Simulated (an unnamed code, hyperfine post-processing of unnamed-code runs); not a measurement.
# A contact shift by hand: 23Na in Na2CrH2F8

A spin-polarised calculation (DFT, PBEsol+U, plane-wave PAW, default files (PAW set soft_2), collinear spin, scalar-relativistic; the unnamed code) with all Cr moments parallel (S = 1 each) puts a spin density ρ↑ − ρ↓ of 0.02566 e/Å³, counted along the moments, at one Na nucleus (4 Cr through links of 100° (2), 109° (2) and 144° (2)). Take g = 2, spin-only moments and Θ = 0 K (a pure Curie law); γ/2π of 23Na is 11.2688 MHz/T.

**Task.** Find the contact field, the hyperfine constant and the contact shift at 330 K and 360 K, supposing that the crystal is a paramagnet with these local moments at both.

1. A spin density ρ_s carries a moment density μB ρ_s, and the contact field is B_c = (2μ₀/3) μB ρ_s. For 1 e/Å³ that is 7.769 T, so B_c = 0.1994 T.

2. With H = A S·I summed over the ions, A = γB_c/(2πS) = 11.2688 × 0.1994 / 1 = 2.25 MHz.

3. In a field B0 the paramagnet reaches only a fraction of saturation, M/M_sat = g μB (S + 1) B0 / [3 k_B (T − Θ)]. At 330 K this is 2.7140e-03 per tesla, or 0.638 % at 2.35 T.

4. The shift is that fraction of B_c over B0, so B0 drops out: δ = 0.1994 × 2.7140e-03 × 10⁶ = 541 ppm at 330 K.

5. At 360 K it scales by (330 − Θ)/(360 − Θ) = 0.917, to 496 ppm.

6. The sign says that the spin at the nucleus is parallel to the Cr moments, as where half-filled orbitals delocalise onto the site. Over this level and the 2 others of the session's ladder with the same moment and an open gap (any hybrids aside), the field runs from 0.199 to 0.253 T. Orbital and pseudocontact parts are not included.

Measured cost of this study's runs, whether or not they are used above (unnamed code, Na2CrH2F8, 26 atoms, k-mesh 2×4×4, cutoff 420 eV), all on 4 threads of AMD EPYC 7R13 (Zen 3), shared host:

| run | level | runs | wall time |
| --- | --- | --- | --- |
| relaxation of atoms and fields at the nuclei | PBEsol+U, spin-polarised | 1 | 5.5 min |
| SCF and fields at the nuclei | PBEsol+U, spin-polarised | 3 | 81 s to 2.1 min each |
| SCF and fields at the nuclei | PBEsol, spin-polarised | 1 | 53 s |
| SCF and fields at the nuclei (altered settings) | PBEsol+U, spin-polarised | 1 | 1.9 min |

[Hosts, paths, dates, database ids (printed as entryN), source tags and the programs' standing remarks are cut or masked in the printed files.]
